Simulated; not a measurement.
Someone proposes this structure and relaxes it. [Al(Me)2(OSiH3)]+ (intended: bonds 2 Al–C, 1 Al–O, 6 C–H, 3 H–Si, 1 O–Si), flat 2D drawing taken as the geometry.

```xyz
14

Al    -0.6274     0.2367     0.0000
C     -2.2970     0.9758     0.0000
H     -3.2982     1.4190     0.0000
H     -1.8546     1.9752     0.0000
H     -2.7396    -0.0241     0.0000
C     -0.4326    -1.5788     0.0000
H     -0.3159    -2.6668     0.0000
H     -1.5190    -1.6953     0.0000
H      0.6608    -1.5956     0.0000
O      0.8475     1.3131     0.0000
Si     2.5172     0.5740     0.0000
H      3.8569    -0.0190     0.0000
H      2.0925    -0.8259     0.0000
H      3.1094     1.9119     0.0000
```
Charge +1, spin multiplicity 2.

Task: What does the optimisation end at, by PBE0/def2-TZVP, unrestricted as run?

Result: After 52 energy evaluations the energy has fallen by 8.69 eV and the intended bonds are there. The end point (C1): very flat minimum (lowest mode 4 cm⁻¹; its symmetry is not resolved).

Final geometry:
```xyz
14

Al    -0.4251     0.0329     0.0296
C     -2.1167     1.0310     0.2978
H     -2.7150     0.9577    -0.6100
H     -1.7502     2.0471     0.4770
H     -2.6384     0.6174     1.1604
C     -0.9770    -1.9632    -0.2938
H     -0.4878    -2.4023     0.5786
H     -2.0585    -2.0437    -0.3225
H     -0.4583    -2.1034    -1.2452
O      1.1652     0.4128     0.0130
Si     2.7949     0.7823    -0.0134
H      3.2600     0.8261     1.3892
H      3.4721    -0.2888    -0.7783
H      2.9346     2.0943    -0.6824
```

At the end point <S²> = 0.76. The run left the plane of its flat start without a push: numerical noise or an electronic solution of lower symmetry broke it. Bonds are judged by distance (1.2 times the sum of covalent radii, 1.32 for bridging hydrogen, 1.5 where pieces are held stiffly; atoms across a flat four-ring of two O, N, S or halogen bridges, and doubly bridged s-block atoms, are not joined).
